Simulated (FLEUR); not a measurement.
# Collinear magnetic orders of ScCo with FLEUR, part 2 of 4

Aim: find out whether ScCo carries moments, and which collinear order costs least.

FLEUR MaX-R8.1; PBE; all-electron FLAPW, Dirac cores, scalar-relativistic bands.

So far, largest spin moment in the muffin-tin sphere (μB): step 2 (start 1: ferro +) 0.465.

## 3. Start 2: antiferro q=(0,1/2,1/2) +-

Another pattern of signs weighs the neighbour shells otherwise.

This order needs a doubled cell of 4 atoms. The mesh is halved along the doubled vector, so that both cells sample the same points. The k list default-1 (kpts.xml, not shown) is a Γ-centred 8×4×8 mesh.

inp.xml

```
<?xml version="1.0" encoding="UTF-8" standalone="no"?>
<fleurInput fleurInputVersion="0.39">
   <comment>
      ScCo
   </comment>
   <calculationSetup>
      <cutoffs Kmax="3.6" Gmax="10.8" GmaxXC="10.8" numbands="0"/>
      <scfLoop itmax="90" minDistance="0.00002" maxIterBroyd="15" imix="Anderson" alpha="0.05" precondParam="0.0" spinf="2.0" sdNocoIR="T"/>
      <coreElectrons ctail="T" frcor="F" kcrel="0" coretail_lmax="0"/>
      <xcFunctional name="pbe" relativisticCorrections="F"/>
      <magnetism jspins="2"/>
      <soc l_soc="F" theta="0.0" phi="0.0" spav="F"/>
      <expertModes spex="0" secvar="F"/>
      <geometryOptimization l_f="F" forcealpha="1.0" forcemix="BFGS" epsdisp="0.00001" epsforce="0.00001"/>
      <ldaU l_linMix="F" mixParam="0.05" spinf="1.0"/>
   </calculationSetup>
   <cell>
      <bzIntegration valenceElectrons="56.0" mode="hist" fermiSmearingEnergy="0.00293995">
         <kPointListSelection listName="default-1"/>
         <xi:include xmlns:xi="http://www.w3.org/2001/XInclude" href="kpts.xml"> </xi:include>
      </bzIntegration>
      <xi:include xmlns:xi="http://www.w3.org/2001/XInclude" href="sym.xml"> </xi:include>
      <bulkLattice scale="1.0">
         <bravaisMatrix>
            <row-1>    5.9431886618669996     0.0000000000000000     0.0000000000000000</row-1>
            <row-2>    0.0000000000000000    11.8863773237339991     0.0000000000000000</row-2>
            <row-3>    0.0000000000000000     5.9431886618669996     5.9431886618669996</row-3>
         </bravaisMatrix>
      </bulkLattice>
   </cell>
   <atomSpecies>
      <species name="Scandium (Sc)" element="Sc" atomicNumber="21">
         <mtSphere radius="2.51" gridPoints="829" logIncrement="0.015"/>
         <atomicCutoffs lmax="10" lnonsphr="8"/>
         <electronConfig flipSpins="F">
            <coreConfig>(1s1/2) (2s1/2) (2p1/2) (2p3/2)</coreConfig>
            <valenceConfig>(3s1/2) (3p1/2) (3p3/2) (4s1/2) (3d3/2) (3d5/2)</valenceConfig>
            <stateOccupation state="(3d3/2)" spinUp="0.200000" spinDown="0.200000"/>
            <stateOccupation state="(3d5/2)" spinUp="0.300000" spinDown="0.300000"/>
         </electronConfig>
         <energyParameters s="4" p="4" d="3" f="4"/>
         <lo type="SCLO" l="0" n="3" eDeriv="0"/>
         <lo type="SCLO" l="1" n="3" eDeriv="0"/>
      </species>
      <species name="Cobalt (Co2.000" element="Co" atomicNumber="27">
         <mtSphere radius="2.51" gridPoints="829" logIncrement="0.015"/>
         <atomicCutoffs lmax="10" lnonsphr="8"/>
         <electronConfig flipSpins="F">
            <coreConfig>(1s1/2) (2s1/2) (2p1/2) (2p3/2)</coreConfig>
            <valenceConfig>(3s1/2) (3p1/2) (3p3/2) (4s1/2) (3d3/2) (3d5/2)</valenceConfig>
            <stateOccupation state="(3d3/2)" spinUp="1.5" spinDown="1.3"/>
            <stateOccupation state="(3d5/2)" spinUp="3.0" spinDown="1.2"/>
         </electronConfig>
         <energyParameters s="4" p="4" d="3" f="4"/>
         <lo type="SCLO" l="0" n="3" eDeriv="0"/>
         <lo type="SCLO" l="1" n="3" eDeriv="0"/>
      </species>
      <species name="Cobalt (Co-2.000" element="Co" atomicNumber="27">
         <mtSphere radius="2.51" gridPoints="829" logIncrement="0.015"/>
         <atomicCutoffs lmax="10" lnonsphr="8"/>
         <electronConfig flipSpins="F">
            <coreConfig>(1s1/2) (2s1/2) (2p1/2) (2p3/2)</coreConfig>
            <valenceConfig>(3s1/2) (3p1/2) (3p3/2) (4s1/2) (3d3/2) (3d5/2)</valenceConfig>
            <stateOccupation state="(3d3/2)" spinUp="1.3" spinDown="1.5"/>
            <stateOccupation state="(3d5/2)" spinUp="1.2" spinDown="3.0"/>
         </electronConfig>
         <energyParameters s="4" p="4" d="3" f="4"/>
         <lo type="SCLO" l="0" n="3" eDeriv="0"/>
         <lo type="SCLO" l="1" n="3" eDeriv="0"/>
      </species>
   </atomSpecies>
   <atomGroups>
      <atomGroup species="Scandium (Sc)">
         <relPos label="                   1">1.000/2.000 .0000000000 1.000/2.000</relPos>
         <relPos label="                   2">1.000/2.000 1.000/2.000 1.000/2.000</relPos>
         <force calculate="T" relaxXYZ="TTT"/>
      </atomGroup>
      <atomGroup species="Cobalt (Co2.000">
         <relPos label="                   3">.0000000000 .0000000000 .0000000000</relPos>
         <force calculate="T" relaxXYZ="TTT"/>
      </atomGroup>
      <atomGroup species="Cobalt (Co-2.000">
         <relPos label="                   4">.0000000000 1.000/2.000 .0000000000</relPos>
         <force calculate="T" relaxXYZ="TTT"/>
      </atomGroup>
   </atomGroups>
   <output dos="F" band="F" slice="F">
      <bandDOS minEnergy="-.5*Htr" maxEnergy="0.5*Htr" sigma="0.015" storeEVData="T"/>
      <plotting iplot="0" polar="F">
         <plot TwoD="T" vec1="  1.0  0.0  0.0" vec2="  0.0  1.0  0.0" vec3="  0.0  0.0  1.0" zero="  0.0  0.0  0.0" file="plot"/>
      </plotting>
      <moessbauerParams electricFieldGradient="F" isomerShift="F" coreHyperfine="F" valenceHyperfine="F"/>
   </output>
</fleurInput>
```

crystal.txt

```
ScCo
&input film=F cartesian=F /
3.14500000000  0.00000000000  0.00000000000
0.00000000000  6.29000000000  0.00000000000
0.00000000000  3.14500000000  3.14500000000
1.8897261246
1.0 1.0 1.0

4
21 0.50000000000  0.00000000000  0.50000000000
21 0.50000000000  0.50000000000  0.50000000000
27 0.00000000000  0.00000000000  0.00000000000 : 2.000
27 0.00000000000  0.50000000000  0.00000000000 : -2.000

&kpt div1=8 div2=4 div3=8 gamma=T /
```

On the command line:

```bash
$ OMP_NUM_THREADS=1 inpgen -f crystal.txt > inpgen.log  # inp.xml is then edited as shown
$ OMP_NUM_THREADS=1 mpirun -n 4 fleur_MPI > fleur.log
```

The log of the run:

```text
[banner, memory and clock lines left out]
Welcome to FLEUR        (www.flapw.de)
      MaX-Release 8.1          (www.max-centre.eu)

 ========== k-point set info ==========
 Selected k-point list: default-1
 k-point list type: mesh
 0 x 0 x 0
 Number of k points: 68

 ------------Calculation Setup---------------------------
 Number of PE/node        :            4
 Number of OMP-threads    :            1
 k-points in parallel     :            4
 pe's per k-point         :            1
 No of k-point loops      :           17
 Eigenvalue solver        :       lapack
 Number of basis functions:          372
 Approximate size of matrices (H+S) per k-point:         0.002 GB
 Iteration:     1   Distance:      28.55336269 me/bohr^3
 Iteration:     2   Distance:      23.35230308 me/bohr^3
 Iteration:     3   Distance:      19.41942773 me/bohr^3
 Iteration:     4   Distance:      14.38624652 me/bohr^3
 Iteration:     5   Distance:       7.80163273 me/bohr^3
 Iteration:     6   Distance:      11.74996500 me/bohr^3
 Iteration:     7   Distance:       5.85323555 me/bohr^3
 Iteration:     8   Distance:       7.03544707 me/bohr^3
 Iteration:     9   Distance:       4.99696462 me/bohr^3
 Iteration:    10   Distance:       3.25089468 me/bohr^3
[... 21 iterations left out ...]
 Iteration:    32   Distance:       0.00398659 me/bohr^3
 Iteration:    33   Distance:       0.00364666 me/bohr^3
 Iteration:    34   Distance:       0.00355059 me/bohr^3
 Iteration:    35   Distance:       0.00155835 me/bohr^3
 Iteration:    36   Distance:       0.00406687 me/bohr^3
 Iteration:    37   Distance:       0.00258926 me/bohr^3
 Iteration:    38   Distance:       0.00025101 me/bohr^3
 Iteration:    39   Distance:       0.00075131 me/bohr^3
 Iteration:    40   Distance:       0.00006181 me/bohr^3
 Iteration:    41   Distance:       0.00001443 me/bohr^3

 ********************************************************************
 Run finished successfully
 Stop message:
   all done
 ********************************************************************

--- out.xml (last complete iteration) ---
<iteration numberForCurrentRun="   41" overallNumber="   41">
         [... left out ...]
         <bandgap value="-0.0000000010" units="eV"/>
         <sumValenceSingleParticleEnergies value="-43.6503090678" units="Htr"/>
         <FermiEnergy value="0.2948564385" units="Htr"/>
         <valenceDensity>
            <mtCharges spin="1">
               <mtCharge atomType="1" total="4.7303717" s="1.1214587" p="3.0737229" d="0.5193011" f="0.0127940"/>
               <mtCharge atomType="2" total="8.3358237" s="1.2856939" p="3.2006797" d="3.8415740" f="0.0059146"/>
               <mtCharge atomType="3" total="8.1713516" s="1.2829455" p="3.2006388" d="3.6799101" f="0.0059000"/>
            </mtCharges>
            <mtCharges spin="2">
               <mtCharge atomType="1" total="4.7303717" s="1.1214587" p="3.0737229" d="0.5193011" f="0.0127940"/>
               <mtCharge atomType="2" total="8.1713516" s="1.2829455" p="3.2006388" d="3.6799101" f="0.0059000"/>
               <mtCharge atomType="3" total="8.3358237" s="1.2856939" p="3.2006797" d="3.8415740" f="0.0059146"/>
            </mtCharges>
            <spinDependentCharge spin="1" total="28.0000000" interstitial="2.0320813" mtSpheres="25.9679187"/>
            <spinDependentCharge spin="2" total="28.0000000" interstitial="2.0320813" mtSpheres="25.9679187"/>
            <totalCharge value="56.0000000000"/>
         </valenceDensity>
         [... left out ...]
         <magneticMomentsInMTSpheres units="muBohr">
            <globalMagMoment atomType="1" vec="0.00000   0.00000   0.00000"/>
            <localMagMoment atomType="1" vec="0.00000   0.00000   0.00000"/>
            <globalMagMoment atomType="2" vec="0.00000   0.00000   0.16447"/>
            <localMagMoment atomType="2" vec="0.00000   0.00000   0.16447"/>
            <globalMagMoment atomType="3" vec="0.00000   0.00000  -0.16447"/>
            <localMagMoment atomType="3" vec="0.00000   0.00000  -0.16447"/>
         </magneticMomentsInMTSpheres>
         [... left out ...]
         <totalEnergy value="    -4315.4623314463" units="Htr">
            <sumOfEigenvalues value="    -2496.1372012079">
               <coreElectrons value="-2452.4868921402"/>
               <valenceElectrons value="-43.6503090678"/>
            </sumOfEigenvalues>
            <densityCoulombPotentialIntegral value="-6609.7204503999"/>
            <densityEffectivePotentialIntegral value="-6866.0580400991"/>
            <chargeDenXCDenIntegral value="-197.6177786304"/>
            <FockExchangeEnergyValence value="0.0000000000"/>
            <FockExchangeEnergyCore value="0.0000000000"/>
         [... left out ...]
            <tkbTimesEntropy value="0.0019990879"/>
            <freeEnergy value="-4315.4643305342"/>
            <extrapolationTo0K value="-4315.4633309903"/>
         </totalEnergy>
         <densityConvergence units="me/bohr^3">
            <chargeDensity spin="1" distance="0.0000080703"/>
            <chargeDensity spin="2" distance="0.0000081262"/>
            <overallChargeDensity distance="0.0000073472"/>
            <spinDensity distance="0.0000144342"/>
         </densityConvergence>
      </iteration>
```

The job ended after 93 s (4 MPI ranks of Intel Xeon 6975P-C (Granite Rapids), shared host; peak memory 0.44 GiB; 6.2 min of CPU time).

Spin moment in the muffin-tin sphere by atom:

| atom | spin moment in the muffin-tin sphere (μB) |
| --- | --- |
| Sc1 | 0.000 |
| Sc2 | 0.000 |
| Co3 | 0.165 |
| Co4 | -0.165 |

This step gave:

| Item | Value |
| --- | --- |
| free energy | -117429.7667 eV |
| magnetization | 0 μB |
| final state | antiferromagnetic |

It lies 9.02 meV a seeded atom over the first start, and its largest moment is 0.164 μB against 0.465 μB.

## 4. Run 3 (antiferro q=(0,0,1/2) +-)

An opposed order shows whether neighbours prefer unlike signs.

This order needs a doubled cell of 4 atoms. The mesh is halved along the doubled vector, so that both cells sample the same points. The k list default-1 (kpts.xml, not shown) is a Γ-centred 8×8×4 mesh.

inp.xml: that of step 3 with these lines changed.

```diff
@@ -25,4 +25,4 @@
             <row-1>    5.9431886618669996     0.0000000000000000     0.0000000000000000</row-1>
-            <row-2>    0.0000000000000000    11.8863773237339991     0.0000000000000000</row-2>
-            <row-3>    0.0000000000000000     5.9431886618669996     5.9431886618669996</row-3>
+            <row-2>    0.0000000000000000     5.9431886618669996     0.0000000000000000</row-2>
+            <row-3>    0.0000000000000000     0.0000000000000000    11.8863773237339991</row-3>
          </bravaisMatrix>
@@ -73,4 +73,4 @@
       <atomGroup species="Scandium (Sc)">
-         <relPos label="                   1">1.000/2.000 .0000000000 1.000/2.000</relPos>
-         <relPos label="                   2">1.000/2.000 1.000/2.000 1.000/2.000</relPos>
+         <relPos label="                   1">1.000/2.000 1.000/2.000 1.000/4.000</relPos>
+         <relPos label="                   2">1.000/2.000 1.000/2.000 -1.000/4.000</relPos>
          <force calculate="T" relaxXYZ="TTT"/>
@@ -82,3 +82,3 @@
       <atomGroup species="Cobalt (Co-2.000">
-         <relPos label="                   4">.0000000000 1.000/2.000 .0000000000</relPos>
+         <relPos label="                   4">.0000000000 .0000000000 1.000/2.000</relPos>
          <force calculate="T" relaxXYZ="TTT"/>
```

crystal.txt

```
ScCo
&input film=F cartesian=F /
3.14500000000  0.00000000000  0.00000000000
0.00000000000  3.14500000000  0.00000000000
0.00000000000  0.00000000000  6.29000000000
1.8897261246
1.0 1.0 1.0

4
21 0.50000000000  0.50000000000  0.25000000000
21 0.50000000000  0.50000000000  0.75000000000
27 0.00000000000  0.00000000000  0.00000000000 : 2.000
27 0.00000000000  0.00000000000  0.50000000000 : -2.000

&kpt div1=8 div2=8 div3=4 gamma=T /
```

The log of the run:

```text
[banner, memory and clock lines left out]
Welcome to FLEUR        (www.flapw.de)
      MaX-Release 8.1          (www.max-centre.eu)

 ========== k-point set info ==========
 Selected k-point list: default-1
 k-point list type: mesh
 0 x 0 x 0
 Number of k points: 48

 [... set-up left out ...]
 Iteration:     1   Distance:      27.62722750 me/bohr^3
 Iteration:     2   Distance:      22.22257100 me/bohr^3
 Iteration:     3   Distance:      17.90966474 me/bohr^3
 Iteration:     4   Distance:      13.67940897 me/bohr^3
 Iteration:     5   Distance:       5.61826265 me/bohr^3
[...]
<sumOfEigenvalues value="    -2496.1249898855">
               <coreElectrons value="-2452.4719065583"/>
               <valenceElectrons value="-43.6530833273"/>
            </sumOfEigenvalues>
         [... left out ...]
            <freeEnergy value="-4315.4650854741"/>
            <extrapolationTo0K value="-4315.4644409945"/>
         </totalEnergy>
         <densityConvergence units="me/bohr^3">
            <chargeDensity spin="1" distance="0.0000062039"/>
            <chargeDensity spin="2" distance="0.0000059736"/>
            <overallChargeDensity distance="0.0000053996"/>
            <spinDensity distance="0.0000109173"/>
         </densityConvergence>
      </iteration>
```

Wall time 49 s (4 MPI ranks); peak memory 0.37 GiB; 3.3 min of CPU time.

Spin moment in the muffin-tin sphere by atom:

| atom | spin moment in the muffin-tin sphere (μB) |
| --- | --- |
| Sc1 | 0.000 |
| Sc2 | 0.000 |
| Co3 | 0.543 |
| Co4 | -0.543 |

This step gave:

```yaml
free_energy: -117429.7873 eV
program_s_band_gap_on_this_mesh_in_a_metal_only_a_level_spacing: 1.34e-8 eV
magnetization: 0 μB
final_state: antiferromagnetic
```

It lies 1.25 meV a seeded atom under the first start, and its largest moment is 0.543 μB against 0.465 μB.

## 5. Run 4 (antiferro q=(1/2,1/2,1/2) +-)

An opposed order shows whether neighbours prefer unlike signs.

This order needs a doubled cell of 4 atoms. The mesh is halved along the doubled vector, so that both cells sample the same points. The k list default-1 (kpts.xml, not shown) is a Γ-centred 4×8×8 mesh.

inp.xml: that of step 4 with these lines changed.

```diff
@@ -24,5 +24,5 @@
          <bravaisMatrix>
-            <row-1>    5.9431886618669996     0.0000000000000000     0.0000000000000000</row-1>
-            <row-2>    0.0000000000000000     5.9431886618669996     0.0000000000000000</row-2>
-            <row-3>    0.0000000000000000     0.0000000000000000    11.8863773237339991</row-3>
+            <row-1>   11.8863773237339991     0.0000000000000000     0.0000000000000000</row-1>
+            <row-2>    5.9431886618669996     5.9431886618669996     0.0000000000000000</row-2>
+            <row-3>    5.9431886618669996     0.0000000000000000     5.9431886618669996</row-3>
          </bravaisMatrix>
@@ -73,4 +73,4 @@
       <atomGroup species="Scandium (Sc)">
-         <relPos label="                   1">1.000/2.000 1.000/2.000 1.000/4.000</relPos>
-         <relPos label="                   2">1.000/2.000 1.000/2.000 -1.000/4.000</relPos>
+         <relPos label="                   1">-1.000/4.000 1.000/2.000 1.000/2.000</relPos>
+         <relPos label="                   2">1.000/4.000 1.000/2.000 1.000/2.000</relPos>
          <force calculate="T" relaxXYZ="TTT"/>
@@ -82,3 +82,3 @@
       <atomGroup species="Cobalt (Co-2.000">
-         <relPos label="                   4">.0000000000 .0000000000 1.000/2.000</relPos>
+         <relPos label="                   4">1.000/2.000 .0000000000 .0000000000</relPos>
          <force calculate="T" relaxXYZ="TTT"/>
```

crystal.txt

```
ScCo
&input film=F cartesian=F /
6.29000000000  0.00000000000  0.00000000000
3.14500000000  3.14500000000  0.00000000000
3.14500000000  0.00000000000  3.14500000000
1.8897261246
1.0 1.0 1.0

4
21 0.75000000000  0.50000000000  0.50000000000
21 0.25000000000  0.50000000000  0.50000000000
27 0.00000000000  0.00000000000  0.00000000000 : 2.000
27 0.50000000000  0.00000000000  0.00000000000 : -2.000

&kpt div1=4 div2=8 div3=8 gamma=T /
```

The log of the run:

```text
[banner, memory and clock lines left out]
Welcome to FLEUR        (www.flapw.de)
      MaX-Release 8.1          (www.max-centre.eu)

 ========== k-point set info ==========
 Selected k-point list: default-1
 k-point list type: mesh
 0 x 0 x 0
 Number of k points: 40

 [... set-up left out ...]
 Iteration:     1   Distance:      28.54328206 me/bohr^3
 Iteration:     2   Distance:      22.97872613 me/bohr^3
 Iteration:     3   Distance:      19.22430852 me/bohr^3
 Iteration:     4   Distance:      14.27879655 me/bohr^3
 Iteration:     5   Distance:      12.67046695 me/bohr^3
[...]
<sumOfEigenvalues value="    -2496.1376336964">
               <coreElectrons value="-2452.4879842001"/>
               <valenceElectrons value="-43.6496494963"/>
            </sumOfEigenvalues>
         [... left out ...]
            <freeEnergy value="-4315.4643128735"/>
            <extrapolationTo0K value="-4315.4632402101"/>
         </totalEnergy>
         <densityConvergence units="me/bohr^3">
            <chargeDensity spin="1" distance="0.0000023720"/>
            <chargeDensity spin="2" distance="0.0000023718"/>
            <overallChargeDensity distance="0.0000035554"/>
            <spinDensity distance="0.0000031405"/>
         </densityConvergence>
      </iteration>
```

Wall time 47 s (4 MPI ranks); peak memory 0.37 GiB.

Read from the output:

```
free energy                                                       : -117429.7662 eV
program's band gap on this mesh (in a metal only a level spacing) : 0 eV
final state                                                       : non-magnetic
```

It lies 9.26 meV a seeded atom over the first start.

(Part 2 of 4 ends here.)

[Logs and program files are shortened in this print: banners, set-up blocks, solver, clock and traceback lines can be left out without a mark of their own.]

[Logs are printed without paths, hosts, clocks, repeated set-up lines and the standing remarks that a program may print on its own settings, such as how far it seeks lower states.]

[Hosts, paths, dates, database ids (printed as entryN), source tags and the programs' standing remarks are cut or masked in the printed files.]

[Where a cell is said to come from a database of computed structures, the database is the Materials Project.]
